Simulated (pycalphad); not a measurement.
CALPHAD calculation (pycalphad, COST 507 light-alloy database (1999)), 1 atm. These are 1990s assessments: newer ones move some temperatures and phases. Amounts are mole fractions of atoms.

Alloy Ti-20.08Fe (at.%). At 1475 K the liquid holds 22.2 and the bcc solid 14.4 at.% Fe; the final invariant liquid holds 28.8 at.%.

Problem. Use the Scheil equation x_L = x₀ f_L^(k−1) with a constant partition coefficient to estimate the liquid left at the invariant point, and compare with a stepwise Scheil-Gulliver run on the full database.

Solution. k = 0.65, so f_L = (28.8/20.08)^(1/(k − 1)) ≈ 0.35. The stepwise run (steps of 4 K), in which k changes along the path, leaves 0.29 at 1349 K.
